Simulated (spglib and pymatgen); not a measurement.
Film: Ba3N, P6₃/mcm (No. 193), a = b = 7.7956 Å, c = 7.1110 Å, α = β = 90.00°, γ = 120.00°.

Substrate: Ge, Fd-3m, origin choice 1 (No. 227), a = b = c = 5.6749 Å, α = β = γ = 90.00°; face (111).

Q: How well do low-index faces of Ba3N match Ge (111)? Give a small common cell within about 3 % in length and 1 % in angle.

A: Several could match; the one computed here: lattice matching after Zur and McGill, cells up to 250 Å², about 3 % in length and 1 % in angle, strain as put on the film; geometry alone, chemistry at the interface ignored.

| film face | film meshes | substrate meshes | area (Å²) | side 1 (Å) | side 2 (Å) | angle (°) | strain 1 (%) | strain 2 (%) |
|---|---|---|---|---|---|---|---|---|
| (001) | 1 | 4 | 55.8 | 8.03 | 8.03 | 60.0 | +2.9 | +2.9 |
| (100) | 1 | 4 | 55.8 | 6.95 | 8.03 | 90.0 | -2.3 | +2.9 |
| (110) | none | – | – | – | – | – | – | – |
| (101) | none | – | – | – | – | – | – | – |

Ge: Structure: Materials Project mp-32, relaxed with DFT.

The structure is the DFT-relaxed one (GGA, GGA+U or r2SCAN) of Materials Project entry mp-10736. Analysis: spglib and pymatgen, 0.01 Å.
